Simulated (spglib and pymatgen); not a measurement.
Space group R-3m, hexagonal axes (No. 166); a = 4.332 Å, b = 4.332 Å, c = 24.302 Å, α = 90.00°, β = 90.00°, γ = 120.00°

```json
[
 {"atom": "Cs", "site": "3a", "symmetry": "-3m", "x": "0.0000", "y": "0.0000", "z": "0.0000"},
 {"atom": "La", "site": "3b", "symmetry": "-3m", "x": "0.0000", "y": "0.0000", "z": "0.5000"},
 {"atom": "S", "site": "6c", "symmetry": "3m", "x": "0.0000", "y": "0.0000", "z": "0.2291"}
]
```

Generate every atomic position in the conventional cell.

12 atoms, in fractional coordinates:

| atom | x | y | z |
|---|---|---|---|
| Cs | 0.0000 | 0.0000 | 0.0000 |
| Cs | 0.3333 | 0.6667 | 0.6667 |
| Cs | 0.6667 | 0.3333 | 0.3333 |
| La | 0.0000 | 0.0000 | 0.5000 |
| La | 0.3333 | 0.6667 | 0.1667 |
| La | 0.6667 | 0.3333 | 0.8333 |
| S | 0.0000 | 0.0000 | 0.2291 |
| S | 0.0000 | 0.0000 | 0.7709 |
| S | 0.3333 | 0.6667 | 0.4376 |
| S | 0.3333 | 0.6667 | 0.8958 |
| S | 0.6667 | 0.3333 | 0.1042 |
| S | 0.6667 | 0.3333 | 0.5624 |

The structure is the DFT-relaxed one (GGA, GGA+U or r2SCAN) of Materials Project entry mp-561586. Analysis: spglib and pymatgen, 0.01 Å.
